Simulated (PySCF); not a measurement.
Gas-phase reaction: 4 HOF = 2 FO + 2 HF + H₂O₂

Method: PySCF energies plus ideal-gas RRHO corrections (1 bar). 'Table' is the NASA 1993 thermochemical table (part measured, part estimated). † marks an energy on the PBE0/def2-TZVP geometry and frequencies. MP2 freezes the core. Open shells (unrestricted): FO (multiplicity 2); the rest are closed-shell singlets. Spin-orbit splitting is ignored; it lowers the true energy and changes the entropy of FO. B3LYP is the form with VWN-RPA correlation. For this reaction the table lies outside the span of B3LYP, CCSD(T), M06-2X, MP2, PBE0, r2SCAN, ωB97M-V, ωB97X-V in their largest bases here; which side is off was not settled. MP2 isn't extrapolated to the basis-set limit. The table's entry may be an old estimate for HOF, FO (not checked at source).

MP2/def2-TZVPP† gives ΔH°(298 K) = -94.5 kJ.

Q: What does B3LYP/def2-TZVP† give, and where does the table lie?

A: B3LYP/def2-TZVP†: -118.3 kJ. Table: -70.5 kJ.
